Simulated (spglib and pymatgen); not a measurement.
Film: HoSnGe, Cmcm (No. 63), a = 4.2113 Å, b = 16.5361 Å, c = 4.0277 Å, α = β = γ = 90.00°.

Substrate: GaN, P6₃mc (No. 186), a = b = 3.1889 Å, c = 5.1924 Å, α = β = 90.00°, γ = 120.00°; face (100).

Question: Find a small coincidence cell for low-index faces of HoSnGe on GaN (100), and its misfit.

Answer: This is not unique; one that fits is lattice matching after Zur and McGill, cells up to 250 Å², about 3 % in length and 1 % in angle, strain as put on the film; geometry alone, chemistry at the interface ignored.

```
film face  film meshes  substrate meshes  area (Å²)  side 1 (Å)  side 2 (Å)  angle (°)  strain 1 (%)  strain 2 (%)
---------  -----------  ----------------  ---------  ----------  ----------  ---------  ------------  ------------
(100)                3                12      198.7       12.19       16.77       76.5          +0.9          -1.5
(010)               10                10      165.6        8.22       20.13       89.8          -2.4          -0.0
(001)             none                 –          –           –           –          –             –             –
(110)             none                 –          –           –           –          –             –             –
```

GaN: Structure: Materials Project mp-804, relaxed with DFT.

The structure is the DFT-relaxed one (GGA, GGA+U or r2SCAN) of Materials Project entry mp-1077485. (spglib and pymatgen; tolerance 0.01 Å.)
